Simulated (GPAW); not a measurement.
A self-consistent single point of MgF₂ (P1, 6 atoms in the cell) with GPAW.

Level of theory: PBE, GPAW PAW datasets PBE (gpaw-data 1.0.1) (plane waves; GPAW).

The change in words: atoms moved at random. Reference geometry:
```
CELL_PARAMETERS angstrom
      4.73273     0.00000     0.00000
      0.00000     4.73273     0.00000
      0.00000     0.00000     3.12442
ATOMIC_POSITIONS crystal
  Mg 0.00000 0.00000 0.00000
  Mg 0.50000 0.50000 0.50000
  F  0.30300 0.30300 0.00000
  F  0.80300 0.19700 0.50000
  F  0.19700 0.80300 0.50000
  F  0.69700 0.69700 0.00000
```

Reference input (self-consistent single point, DFT PBE, plane waves, GPAW PAW datasets PBE (gpaw-data 1.0.1)): mode = pw; ecut = 950 eV; xc = PBE; kpts = 4 4 6; mesh shift (steps) = 0 0 0; occupations.name = fermi-dirac; occupations.width = 0.02 eV; nbands = -4; convergence.bands = -2; symmetry.symmorphic = false; symmetry.tolerance = 0.0005; maxiter = 100. This run's input differs from it in these lines:

```diff
@@ -8,8 +8,8 @@
                     [0.000000, 0.000000, 3.124420]],
-              scaled_positions=[[0.000000, 0.000000, 0.000000],
-                                [0.500000, 0.500000, 0.500000],
-                                [0.303000, 0.303000, 0.000000],
-                                [0.803000, 0.197000, 0.500000],
-                                [0.197000, 0.803000, 0.500000],
-                                [0.697000, 0.697000, 0.000000]],
+              scaled_positions=[[0.004996, 0.010163, -0.019516],
+                                [0.491051, 0.492421, 0.495830],
+                                [0.290412, 0.289622, 0.017569],
+                                [0.807045, 0.204930, 0.497703],
+                                [0.207667, 0.798313, 0.502487],
+                                [0.698830, 0.704551, 0.005927]],
               pbc=True)
```

The program printed (abridged):

```
     iter     time        total  log10-change:
                         energy   eigst   dens
iter:   1 --:--:--   -33.648461   +0.29
iter:   2 --:--:--   -33.141146   -0.39  -1.15
iter:   3 --:--:--   -31.543987   -0.09  -1.20
iter:   4 --:--:--   -32.119315   +0.04  -1.45
iter:   5 --:--:--   -31.674223   -0.51  -1.57
iter:   6 --:--:--   -31.622798   -1.35  -2.04
iter:   7 --:--:--   -31.675423   -1.65  -2.53
iter:   8 --:--:--   -31.642832   -2.75  -2.07
iter:   9 --:--:--   -31.622459   -2.38  -2.22
iter:  10 --:--:--   -31.620275c  -1.95  -2.50
iter:  11 --:--:--   -31.617324c  -3.02  -2.80
iter:  12 --:--:--   -31.617236c  -4.15  -3.46
iter:  13 --:--:--   -31.617227c  -5.01  -3.85
iter:  14 --:--:--   -31.617214c  -4.95  -3.89
iter:  15 --:--:--   -31.617210c  -5.87  -4.04c
iter:  16 --:--:--   -31.617210c  -5.20  -4.18c
iter:  17 --:--:--   -31.617202c  -5.33  -4.03c
iter:  18 --:--:--   -31.617202c  -6.42  -4.75c
iter:  19 --:--:--   -31.617202c  -6.35  -4.84c
iter:  20 --:--:--   -31.617202c  -7.46c -4.60c
Converged after 20 iterations.

Dipole moment: (-0.355060, -0.834612, -1.654718) |e|*Ang

Energy contributions relative to reference atoms: (reference = -21755.612918)

Kinetic:        +27.165852
Potential:      -25.907163
External:        +0.000000
XC:             -32.837855
Entropy (-ST):   -0.000000
Local:           -0.038036
SIC:             +0.000000
--------------------------
Free energy:    -31.617202
Extrapolated:   -31.617202

Showing only first 2 kpts
 Kpt  Band  Eigenvalues  Occupancy
  0    22     -0.68488    2.00000
  0    23     -0.26025    2.00000
  0    24      6.23349    0.00000
  0    25     11.34676    0.00000

  1    22     -0.75765    2.00000
  1    23     -0.37126    2.00000
  1    24      7.00376    0.00000
  1    25     11.92936    0.00000

Fermi level: 1.37897

Gap: 6.494 eV
Transition (v -> c):
   [... lines left out ...]
  0 Mg   -0.57730   -0.88984    0.32354
  1 Mg    0.42310    0.30166    0.21656
  2 F     0.84155    0.75656   -0.25625
  3 F    -0.07098   -0.08603   -0.09104
  4 F    -0.39027    0.26163   -0.07827
  5 F    -0.22614   -0.34376   -0.11431

Stress tensor:
     0.017819    -0.003530    -0.002178
    -0.003530     0.019681    -0.001136
    -0.002178    -0.001136     0.026724
Stress (GPa, Voigt): [ 2.855   3.1532  4.2817 -0.182  -0.3489 -0.5655]
```

The run converged in 20 iterations. GPAW prints stress with tension positive. Against the reference run the free energy goes up by 22.8 meV/atom, the largest force goes from 0.074 to 1.160 eV/Å and the gap on the mesh goes from 6.658 to 6.494 eV.

At such cutoffs GPAW's stress carries a finite-basis (Pulay) error, which enters relaxed cells too; its log prints stress with tension positive.

The starting cell has typed, rounded lattice constants, without a prior relaxation at this level. Its lattice was rescaled by a random factor within 2.5 % of one. For this run, on top of that: atoms moved at random. Forces in this geometry exceed 1 eV/Å.

Cost on one core of a shared machine: roughly 5 min.
